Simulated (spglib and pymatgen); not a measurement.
## Ho$_{3}$(CuSn)$_{4}$ structure problem

```
Ho3(CuSn)4
1.0
   -2.21087     3.45523     7.29274
    2.21087    -3.45523     7.29274
    2.21087     3.45523    -7.29274
Ho Cu Sn
3 4 4
Direct
  0.00000   0.00000   0.00000
  0.36853   0.86853   0.50000
  0.63147   0.13147   0.50000
  0.64001   0.32870   0.31131
  0.35999   0.67130   0.68869
  0.01739   0.32870   0.68869
  0.98261   0.67130   0.31131
  0.21602   0.21602   0.00000
  0.78398   0.78398   0.00000
  0.70296   0.50000   0.20296
  0.29704   0.50000   0.79704
```

### Question
Compute the reciprocal basis b1, b2, b3 (a_i·b_j = 2π δ_ij).

### Answer
rows in 1/Å:
```
0.0000  0.9092  0.4308
1.4210  0.0000  0.4308
1.4210  0.9092  0.0000
```

Zone volume 1.113 Å⁻³.

### Question
How many irreducible k-points remain of a Γ-centred 12×12×12 mesh, with time reversal?

### Answer
280 of 1728.

### Question
Give a standard band path and its points in this reciprocal basis.

### Answer
One answer among several that fit: the path of Hinuma et al. (seekpath, lattice type oI1): Γ–X, X–F_2, Σ_0–Γ, Γ–Y_0, U_0–X, Γ–R, R–W, W–S, S–Γ, Γ–T, T–W.

```
point       k1       k2       k3
-----  -------  -------  -------
Γ       0.0000   0.0000   0.0000
X       0.5000   0.5000  -0.5000
F_2     0.2730   0.7270  -0.2730
Σ_0    -0.2730   0.2730   0.2730
Y_0     0.3061  -0.3061   0.3061
U_0     0.6939   0.3061  -0.3061
R       0.0000   0.5000   0.0000
W       0.2500   0.2500   0.2500
S       0.5000   0.0000   0.0000
T       0.0000   0.0000   0.5000
```

The structure is the DFT-relaxed one (GGA, GGA+U or r2SCAN) of Materials Project entry mp-1101850. (spglib and pymatgen; tolerance 0.01 Å.)
